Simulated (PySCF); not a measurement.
Gas-phase reaction: Sb + 5 F → SbF₅

Computed with PySCF and rigid-rotor harmonic-oscillator thermochemistry at 1 bar. † marks an energy on the PBE0/def2-TZVP geometry and frequencies; other levels use their own. MP2 freezes the core. Open shells (unrestricted): Sb (multiplicity 4), F (multiplicity 2); the rest are closed-shell singlets. Spin-orbit splitting is ignored; it lowers the true energy and changes the entropy of F. Sb: scalar-relativistic def2 core potential, no spin-orbit coupling. MP2 isn't extrapolated to the basis-set limit.

```json
[
 {"level": "MP2/def2-SVP†", "ΔH°(298 K), kJ": "___"},
 {"level": "MP2/def2-TZVPP†", "ΔH°(298 K), kJ": "-1944"},
 {"level": "PBE0/def2-QZVP†", "ΔH°(298 K), kJ": "___"},
 {"level": "PBE0/def2-TZVP", "ΔH°(298 K), kJ": "-1845"},
 {"level": "ωB97M-V/def2-TZVP†", "ΔH°(298 K), kJ": "-1896"}
]
```

Some entries are withheld; supply them.


- MP2/def2-SVP†, ΔH°(298 K), kJ: -1759
- PBE0/def2-QZVP†, ΔH°(298 K), kJ: -1874
